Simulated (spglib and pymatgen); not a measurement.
```cif
data_Gd2Na2O8Ti2
_chemical_formula_sum 'Na2 Gd2 Ti2 O8'
_space_group_name_H-M_alt 'P4/nmm :1'
_space_group_IT_number 129
_space_group_name_Hall 'P 4ab 2ab -1ab'
_cell_length_a 3.74192
_cell_length_b 3.74192
_cell_length_c 12.91216
_cell_angle_alpha 90.000
_cell_angle_beta 90.000
_cell_angle_gamma 90.000
loop_
_space_group_symop_operation_xyz
  'x, y, z'
  '-y+1/2, x+1/2, z'
  '-x, -y, z'
  'y+1/2, -x+1/2, z'
  'x+1/2, -y+1/2, -z'
  '-y, -x, -z'
  '-x+1/2, y+1/2, -z'
  'y, x, -z'
  '-x+1/2, -y+1/2, -z'
  'y, -x, -z'
  'x+1/2, y+1/2, -z'
  '-y, x, -z'
  '-x, y, z'
  'y+1/2, x+1/2, z'
  'x, -y, z'
  '-y+1/2, -x+1/2, z'
loop_
_atom_site_label
_atom_site_type_symbol
_atom_site_symmetry_multiplicity
_atom_site_Wyckoff_symbol
_atom_site_fract_x
_atom_site_fract_y
_atom_site_fract_z
_atom_site_occupancy
Na1 Na 2 c 0.00000 0.50000 0.41680 1
Gd1 Gd 2 c 0.00000 0.50000 0.10575 1
Ti1 Ti 2 c 0.50000 0.00000 0.26648 1
O1 O 2 c 0.50000 0.00000 0.06642 1
O2 O 2 c 0.50000 0.00000 0.40358 1
O3 O 4 f 0.00000 0.00000 0.22828 1
```

### Question
Decompose the zone-centre vibrations into irreducible representations and say which are IR or Raman active.

### Answer
Point group 4/mmm, 14 atoms in the primitive cell, 42 modes. Γ = 6A1g + B1g + 7Eg + 6A2u + B2u + 7Eu. Acoustic: A2u + Eu. IR active: 5A2u + 6Eu. Raman active: 6A1g + B1g + 7Eg. Silent: B2u. (Labels as in phonopy's character tables, standard setting.)

### Question
Which tensor components does the point group allow?

### Answer
| Quantity | Result |
|---|---|
| Point group | 4/mmm |
| Centre of inversion | yes |
| Chiral (Sohncke) group | no |
| Spontaneous polarisation | forbidden |
| Dielectric tensor | 2 independent; non-zero ε11, ε22, ε33 |
| Piezoelectric tensor | all zero |
| Elastic tensor | 6 independent; non-zero C11, C12, C13, C22, C23, C33, C44, C55, C66 |

(Cartesian frame: a along x, b in the xy plane; Voigt indices.)

Coordinates from mp-15275 of the Materials Project (computed, not measured). (spglib and pymatgen; tolerance 0.01 Å.)
